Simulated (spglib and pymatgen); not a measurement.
Simulated powder pattern, Co Kα, λ = 1.79026 Å (kinematic, ideal powder, no thermal factors, no anomalous dispersion; the 14 strongest lines at most, above 1 %, up to 2θ = 90°):

```tsv
2θ (°)	I/Imax (%)
37.96	100
41.17	59
41.37	46
47.22	36
49.77	21
54.45	20
57.55	8.8
64.41	9.2
70.62	20
74.90	19
77.41	30
83.23	6.5
89.76	7.4
89.89	6.5
```

Question: To which candidate does the pattern belong?
(A) DyPdPb, P-62m (No. 189), a = b = 7.7421 Å, c = 3.9131 Å, α = β = 90.00°, γ = 120.00°
(B) Dy(GePd)2, I4/mmm (No. 139), a = b = 4.2248 Å, c = 10.1508 Å, α = β = γ = 90.00°
(C) LaPdPb, P-62m (No. 189), a = b = 7.8559 Å, c = 4.2189 Å, α = β = 90.00°, γ = 120.00°
(D) Dy2Pd2Pb, P4/mbm (No. 127), a = b = 7.8206 Å, c = 3.6384 Å, α = β = γ = 90.00°

Answer: A, DyPdPb, P-62m (No. 189), a = b = 7.7421 Å, c = 3.9131 Å, α = β = 90.00°, γ = 120.00°

Other candidates: Dy2Pd2Pb, DFT-relaxed, Materials Project mp-31088; LaPdPb, DFT-relaxed, Materials Project mp-1080654; Dy(GePd)2, DFT-relaxed, Materials Project mp-22180.

Coordinates from mp-1080454 of the Materials Project (computed, not measured). (spglib and pymatgen; tolerance 0.01 Å.)
